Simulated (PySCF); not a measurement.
ClO3Re (SMILES [O]=[Re](=[O])(=[O])[Cl]), singlet, geometry from GFN2-xTB (such geometries of metal compounds can be far from the true shape) (core potentials on Re). Base run: DF-HF/def2-SVP in PySCF.

Input for PySCF:
```python
from pyscf import gto, scf

mol = gto.Mole()
mol.atom = '''
    Re    0.16812656   -0.01347504   -0.11910118
    O     1.15972568    1.26571270    0.26276853
    O     0.90492451   -1.46700243    0.21226182
    O    -0.32992847    0.06225496   -1.70391054
    Cl   -1.55807447    0.12487682    1.10374294
'''
mol.basis = 'def2-svp'
mol.ecp = {'Re': 'def2-svp'}
mol.verbose = 4
mol.build()

mf = scf.RHF(mol)
mf = mf.density_fit(auxbasis='def2-universal-jkfit')
mf.kernel()
```

Each row names what was changed in the base input (with any setting that the change needs).

```csv
change,basis functions,E (Eh),HOMO (eV),HOMO-LUMO gap (eV),dipole (D)
base,92,-761.27386,-14.04,14.35,2.08
basis = LANL2DZ,57,-317.51069,-14.26,13.10,1.25
basis = def2-SV(P),85,-761.18113,-13.97,13.85,2.01
basis = def2-SVPD,131,-761.29970,-14.03,14.09,2.09
basis = def2-TZVP,170,-761.76144,-13.88,14.32,2.22
basis = def2-TZVPP,(withheld),(withheld),(withheld),(withheld),(withheld)
basis = def2-TZVPD,(withheld),(withheld),(withheld),(withheld),2.22
```

Task: Complete the blanks.

Result: 
- basis = def2-TZVPP, basis functions: 191
- basis = def2-TZVPP, E (Eh): -761.77510
- basis = def2-TZVPP, HOMO (eV): -13.89
- basis = def2-TZVPP, HOMO-LUMO gap (eV): 14.39
- basis = def2-TZVPP, dipole (D): 2.23
- basis = def2-TZVPD, basis functions: 209
- basis = def2-TZVPD, E (Eh): -761.76461
- basis = def2-TZVPD, HOMO (eV): -13.87
- basis = def2-TZVPD, HOMO-LUMO gap (eV): 14.22

Totals compare only among sets that treat the same electrons; sets with core potentials leave the core out.
